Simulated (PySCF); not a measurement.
Gas-phase reaction: C3H6 (cyclic) → 2 H + C3H4 (allene)

Computed with PySCF (xtb for GFN2) and rigid-rotor harmonic-oscillator thermochemistry at 1 bar. The comparison is the NASA 1993 polynomial table, which mixes measured and estimated data. † marks an energy on the PBE0/def2-TZVP geometry and frequencies; other levels use their own. MP2 freezes the core. 6-31G* has spherical d functions here. Open shells (unrestricted): H (multiplicity 2); the rest are closed-shell singlets. GFN2 has no spin-polarisation term. B3LYP is the form with VWN-RPA correlation. MP2 isn't extrapolated to the basis-set limit; its ΔH°(298 K) is 555.6 kJ in def2-SVP and 563.1 kJ in def2-TZVPP. The harmonic model lacks anharmonicity and excited electronic states, which grow with temperature; levels with a mode under 35 cm⁻¹ are left out.

| level | ΔH°(298 K), kJ | minus table | ΔG°(2000 K), kJ |
|---|---|---|---|
| table | 573.6 | - | 49.1 |
| B3LYP/6-31G* | 568.4 | -5.2 | 45.2 |
| BLYP/def2-TZVP† | 519.9 | -53.7 | -4.3 |
| GFN2-xTB | 694.9 | 121.3 | 162.1 |
| HF/def2-TZVP† | 454.8 | -118.8 | -69.4 |
| M06-2X/def2-TZVP† | 574.4 | 0.8 | 50.2 |
| MP2/def2-SVP† | 555.6 | -18.0 | 31.4 |
| MP2/def2-TZVPP† | 563.1 | -10.5 | 38.9 |
| PBE0/def2-SVP† | 581.2 | 7.6 | 57.0 |
| PBE0/def2-TZVP | 570.7 | -2.9 | 46.5 |
| r2SCAN/def2-TZVP† | 563.6 | -10.0 | 39.4 |
| ωB97X-V/def2-TZVP† | 585.4 | 11.8 | 61.2 |
